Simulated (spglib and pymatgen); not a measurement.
An unreduced description of a crystal follows.

```cif
data_Ge2Li4Mg2O8
_chemical_formula_sum 'Ge2 Li4 Mg2 O8'
_space_group_name_H-M_alt 'P 1'
_space_group_IT_number 1
_cell_length_a 8.32943
_cell_length_b 7.39320
_cell_length_c 9.70417
_cell_angle_alpha 85.942
_cell_angle_beta 30.870
_cell_angle_gamma 60.986
loop_
_space_group_symop_operation_xyz
  'x, y, z'
loop_
_atom_site_label
_atom_site_type_symbol
_atom_site_fract_x
_atom_site_fract_y
_atom_site_fract_z
_atom_site_occupancy
Ge1 Ge 0.98867 0.33888 0.05758 1
Ge2 Ge 0.83933 0.48822 0.70692 1
Li1 Li 0.00451 0.08014 0.79266 1
Li2 Li 0.83585 0.74696 0.95948 1
Li3 Li 0.00083 0.58198 0.29450 1
Li4 Li 0.83953 0.24512 0.45764 1
Mg1 Mg 0.83700 0.99731 0.20925 1
Mg2 Mg 0.00452 0.82979 0.54173 1
O1 O 0.41559 0.25679 0.86238 1
O2 O 0.63863 0.57031 0.67590 1
O3 O 0.64234 0.79648 0.90391 1
O4 O 0.48871 0.72023 0.32582 1
O5 O 0.40820 0.03062 0.63805 1
O6 O 0.63881 0.33419 0.40744 1
O7 O 0.48009 0.49291 0.06616 1
O8 O 0.56551 0.10687 0.21246 1
```

Task: Find the space group, the conventional cell and the occupied Wyckoff positions.

Result: Orthorhombic, point group mm2, Pearson symbol oP16; the primitive cell holds 16 atoms. Sites, in one of the equivalent choices of origin:

Space group Pmn2₁ (No. 31); a = 6.2858 Å, b = 5.4652 Å, c = 4.9791 Å, α = β = γ = 90.00°

| atom | site | symmetry | x | y | z |
|---|---|---|---|---|---|
| Li | 4b | 1 | 0.2491 | 0.1675 | 0.0006 |
| Mg | 2a | m.. | 0.0000 | 0.3338 | 0.5001 |
| Ge | 2a | m.. | 0.0000 | 0.6753 | 0.0068 |
| O | 2a | m.. | 0.0000 | 0.3671 | 0.8955 |
| O | 4b | 1 | 0.2683 | 0.1750 | 0.3937 |
| O | 2a | m.. | 0.0000 | 0.6706 | 0.3614 |

The structure is the DFT-relaxed one (GGA, GGA+U or r2SCAN) of Materials Project entry mp-1210797. (spglib and pymatgen; tolerance 0.01 Å.)
